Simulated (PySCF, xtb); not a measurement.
H5Si2, SMILES [SiH2-][SiH3], charge -1.

GFN2-xTB (xtb 6.7.1) at its own geometry gives an orbital gap of 3.21 eV.

Coordinates come from a PBE0-D3(BJ)/def2-SVPD optimisation.

Q: What does PBE0/def2-TZVPD (PySCF) give? (An estimate is asked for; the answer gives what the named calculation found.)

A: gap 4.52 eV (levels -0.61 and 3.90 eV).
